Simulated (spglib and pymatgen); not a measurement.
A powder of Cd(Mo₃S₄)₂ is trigonal.

Simulated powder pattern, Cu Kα, λ = 1.54184 Å (kinematic, ideal powder, no thermal factors, no anomalous dispersion; the 18 strongest lines at most, above 1 %, up to 2θ = 90°):

| 2θ (°) | I/Imax (%) |
|---|---|
| 13.51 | 100 |
| 18.71 | 38 |
| 19.58 | 26 |
| 23.15 | 21 |
| 24.57 | 22 |
| 29.92 | 62 |
| 33.23 | 45 |
| 40.44 | 60 |
| 43.04 | 71 |
| 44.29 | 36 |
| 45.72 | 69 |
| 49.05 | 19 |
| 51.30 | 26 |
| 59.70 | 22 |
| 64.75 | 19 |
| 68.52 | 18 |
| 72.04 | 13 |
| 78.31 | 13 |

Q: Assign Miller indices and find the cell.

A: Centring R, a = 9.488 Å, b = 9.488 Å, c = 10.870 Å, α = 90.00°, β = 90.00°, γ = 120.00°. Lines: 13.51° (1 0 -1 1), 18.71° (1 1 -2 0), 19.58° (0 1 -1 2), 23.15° (0 2 -2 1), 24.57° (0003), 29.92° (3 -1 -2 1)+(2 1 -3 1), 33.23° (3 -2 -1 2)+(1 2 -3 2), 40.44° (4 -3 -1 1)+(1 3 -4 1), 43.04° (0 1 -1 5)+(3 1 -4 2), 44.29° (2 1 -3 4)+(3 -1 -2 4), 45.72° (2 2 -4 3)+(4 -2 -2 3), 49.05° (5 -2 -3 1)+(3 2 -5 1), 51.30° (5 -3 -2 2)+(2 3 -5 2), 59.70° (3 2 -5 4)+(5 -2 -3 4), 64.75° (4 -2 -2 6)+(2 2 -4 6), 68.52° (6 0 -6 0), 72.04° (5 0 -5 5)+(7 -4 -3 2), 78.31° (1 5 -6 5)+(6 -5 -1 5). The structure behind the pattern has space group R-3, hexagonal axes (No. 148); the lines alone need not fix it.

Structure: Materials Project mp-1104677, relaxed with DFT. By spglib and pymatgen, symprec 0.01 Å.
